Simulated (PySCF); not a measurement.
Gas-phase reaction: 4 SiH2F + 3 SiH2Cl2 = 2 SiH4 + SiF4 + 2 H3SiSiCl3

Energies from PySCF (xtb for GFN2), thermal terms from the rigid-rotor harmonic-oscillator model, ideal gas at 1 bar. † marks an energy on the PBE0/def2-TZVP geometry and frequencies; other levels use their own. MP2 freezes the core. Open shells (unrestricted): SiH2F (multiplicity 2); the rest are closed-shell singlets. GFN2 has no spin-polarisation term. SiH2F, H3SiSiCl3: computed as isolated molecules; such fragments, hydroxides, amides, oligomers or adducts are transient or little studied in the gas. MP2 isn't extrapolated to the basis-set limit; its ΔH°(298 K) is -752.7 kJ in def2-SVP and -767.8 kJ in def2-TZVPP. The harmonic model lacks anharmonicity and excited electronic states, which grow with temperature; levels with a mode under 35 cm⁻¹ are left out. Internal rotation in H3SiSiCl3 is treated as a harmonic vibration of one conformer, which makes the entropy rough.

```tsv
level	ΔE electronic, kJ	ΔH°(298 K), kJ	ΔS°(298 K), J/K	ΔG°(1000 K), kJ
GFN2-xTB	-540	-527	-383	-156
HF/def2-TZVP†	-583	-569	-414	-171
M06-2X/def2-TZVP†	-754	-741	-414	-342
MP2/def2-TZVPP†	-781	-768	-414	-369
PBE/def2-TZVP†	-735	-722	-414	-323
PBE0/def2-QZVP†	-742	-728	-414	-330
PBE0/def2-TZVP	-749	-735	-414	-337
```
ΔH° is lowest at MP2/def2-TZVPP† and highest at GFN2-xTB. No reference value is set beside these.
